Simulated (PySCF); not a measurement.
Gas-phase reaction: 4 CH2F ⇌ 2 F + C2H6 + 2 CHF

Method: PySCF energies plus ideal-gas RRHO corrections (1 bar). † marks an energy on the PBE0/def2-TZVP geometry and frequencies; other levels use their own. MP2 freezes the core. 6-31G* has spherical d functions here. Open shells (unrestricted): CH2F (multiplicity 2), F (multiplicity 2, electronic degeneracy 6); the rest are closed-shell singlets. Spin-orbit splitting is ignored; it lowers the true energy and changes the entropy of F. B3LYP is the form with VWN-RPA correlation. CH2F, CHF: computed as isolated molecules; such fragments, hydroxides, amides, oligomers or adducts are transient or little studied in the gas. MP2 isn't extrapolated to the basis-set limit; its ΔH°(298 K) is 507.4 kJ in def2-SVP and 533.9 kJ in def2-TZVPP. The harmonic model lacks anharmonicity and excited electronic states, which grow with temperature; levels with a mode under 35 cm⁻¹ are left out. Internal rotation in C2H6 is treated as a harmonic vibration of one conformer, which makes the entropy rough.

```
level               ΔE electronic, kJ  ΔH°(298 K), kJ  ΔS°(298 K), J/K  ΔG°(1800 K), kJ
------------------  -----------------  --------------  ---------------  ---------------
B3LYP/6-31G*                      514             518               54              417
B3LYP/def2-TZVP†                  529             533               51              440
BLYP/def2-TZVP†                   546             550               51              456
MP2/def2-SVP†                     503             507               51              414
MP2/def2-TZVPP†                   530             534               51              440
PBE/def2-SVP                      595             599               50              506
PBE/def2-TZVP†                    582             586               51              492
r2SCAN/def2-TZVP†                 595             599               51              505
LDA/def2-TZVP†                    684             688               51              594
ωB97X-V/def2-TZVP†                502             506               51              413
```
ΔH° is lowest at ωB97X-V/def2-TZVP† and highest at LDA/def2-TZVP†. No reference value is set beside these.
